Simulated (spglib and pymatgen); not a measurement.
Space group C2/m (No. 12); a = 10.691 Å, b = 10.472 Å, c = 11.774 Å, α = 90.00°, β = 103.18°, γ = 90.00°

```csv
atom,site,symmetry,x,y,z
Tb,8j,1,0.3329,0.2511,0.3304
Tb,4e,-1,0.2500,0.2500,0.0000
Si,8j,1,0.0361,0.1459,0.1441
Cl,4i,m,0.2194,0.0000,0.6613
Cl,4i,m,0.3141,0.0000,0.0018
Cl,8j,1,0.1056,0.2219,0.4208
Cl,4i,m,0.3808,0.0000,0.3540
O,8j,1,0.4122,0.2810,0.1719
O,4i,m,0.0476,0.0000,0.1934
O,8j,1,0.1745,0.2181,0.1720
O,4g,2,0.0000,0.1439,0.0000
```

Which lines does a powder of this crystal give with Cu Kα radiation (λ = 1.54184 Å)?

Simulated powder pattern, Cu Kα, λ = 1.54184 Å (kinematic, ideal powder, no thermal factors, no anomalous dispersion; the 30 strongest lines at most, above 1 %, up to 2θ = 90°):

```tsv
2θ (°)	d (Å)	I/Imax (%)	hkl
16.93	5.236	100	(020)
17.03	5.207	28	(-2 0 1)
17.04	5.205	29	(200)
20.26	4.383	7.6	(-2 0 2)
23.28	3.821	39	(003)
24.11	3.692	43	(-2 2 1)+(220)
25.58	3.482	17	(-2 0 3)
25.61	3.478	16	(202)
28.93	3.087	20	(023)
32.03	2.794	20	(-2 0 4)
32.06	2.791	21	(203)
33.53	2.673	27	(-4 0 1)
34.25	2.618	29	(040)
36.45	2.465	16	(-2 2 4)
36.48	2.463	16	(223)
37.79	2.381	24	(-4 2 1)
38.49	2.339	35	(240)+(-2 4 1)
41.20	2.191	12	(-4 0 4)
41.24	2.189	11	(402)
41.83	2.160	25	(043)
43.23	2.093	7.9	(-2 4 3)+(134)
44.84	2.021	17	(-4 2 4)
44.88	2.020	18	(422)
47.60	1.910	20	(006)+(-2 4 4)
47.62	1.910	8.7	(243)
48.69	1.870	11	(-4 4 1)
54.62	1.680	12	(-4 4 4)
54.65	1.679	11	(442)
55.53	1.655	7.5	(-2 6 1)+(260)
59.94	1.543	7.5	(046)
```

Structure: Materials Project mp-555097, relaxed with DFT. (spglib and pymatgen; tolerance 0.01 Å.)
